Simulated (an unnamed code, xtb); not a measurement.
One start, two levels: [Ga(Me)2(NH3)]+ (intended: bonds 2 C–Ga, 6 C–H, 1 Ga–N, 3 H–N), positions of C6 and N10 exchanged.

```xyz
13

Ga    -0.4231     0.1847     0.2109
C     -1.4876     0.6597    -1.4594
H     -0.8897     1.3158    -2.0949
H     -2.4122     1.1694    -1.1819
H     -1.7324    -0.2544    -2.0055
C      1.4862    -0.6130    -0.7190
H      0.7917    -0.7112     2.3395
H     -0.9283    -0.4163     2.7032
H      0.2048     0.9482     2.6357
N     -0.0429    -0.0230     2.1996
H      1.4367    -1.6199    -0.8893
H      2.3002    -0.4613    -0.1193
H      1.6966    -0.1789    -1.6197
```
Charge +1, spin multiplicity 1.

With GFN2-xTB (xtb) the first stationary point (minimum) lies 140.8 kJ/mol below the start; it is the intended molecule with like atoms exchanged; point group C1.

Question: What does PBE0/def2-TZVP, restricted (unnamed code) give from the same start?

Answer: The same connectivity: the first stationary point (minimum) lies 213.7 kJ/mol below the start; it is the intended molecule with like atoms exchanged; point group C1.
Bond lengths (Å): Ga1–C2 1.931, Ga1–C6 1.930, Ga1–N10 2.113, C2–H3 1.090, C2–H4 1.093, C2–H5 1.093, C6–H11 1.093, C6–H12 1.093, C6–H13 1.090, H7–N10 1.018, H8–N10 1.019, H9–N10 1.019; angles (°): C2–Ga1–C6 149.3, C2–Ga1–N10 105.3, C6–Ga1–N10 105.4, Ga1–C2–H3 110.7, Ga1–C2–H4 110.5, Ga1–C2–H5 110.2, H3–C2–H4 108.7, H3–C2–H5 108.5, H4–C2–H5 108.1, Ga1–C6–H11 110.2, Ga1–C6–H12 110.5, Ga1–C6–H13 110.7, H11–C6–H12 108.1, H11–C6–H13 108.5 (the first ones only).  Bonds are judged by distance (1.2 times the sum of covalent radii, 1.32 for bridging hydrogen, 1.5 where pieces are held stiffly; atoms across a flat four-ring of two O, N, S or halogen bridges, and doubly bridged s-block atoms, are not joined).
